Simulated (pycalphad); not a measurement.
All values are pycalphad results on the COST 507 light-alloy database (1999) (1 atm), not direct measurements. The data set is of 1999 and partly superseded. Diffusion is slow at the low end, where real alloys seldom reach equilibrium.

Molar enthalpy of Al-2.09Mg-0.9Li (at.%) in equilibrium (SER reference):

```tsv
T (°C)	H (kJ/mol)	phases
827	33.69	liquid
787	32.42	liquid
747	31.15	liquid
707	29.88	liquid
687	29.24	liquid
667	28.61	liquid
627	16.99	fcc
607	16.33	fcc
587	15.69	fcc
547	14.42	fcc
507	13.19	fcc
467	11.99	fcc
427	10.80	fcc
387	9.64	fcc
347	8.50	fcc
307	7.37	fcc
267	6.27	fcc
227	5.18	fcc
187	4.11	fcc
147	3.05	fcc
107	1.92	fcc + ALMG_BETA + ALLI
```

Cooling from 667 °C to 627 °C, across the freezing range, releases 11.6 kJ/mol, or 434 J/g. The slope is 32 J/(mol K) in the liquid and 33 J/(mol K) just below the solidus, where it includes any heat of precipitation. Liquidus 651 °C, solidus 630 °C. Changes were sought between steps of 20 K, so a narrower field can be missed.

Database names, with the compositions (at.%) that they take in these runs: ALMG_BETA: Al 61 Mg 39; ALLI: Al 52 Li 48.
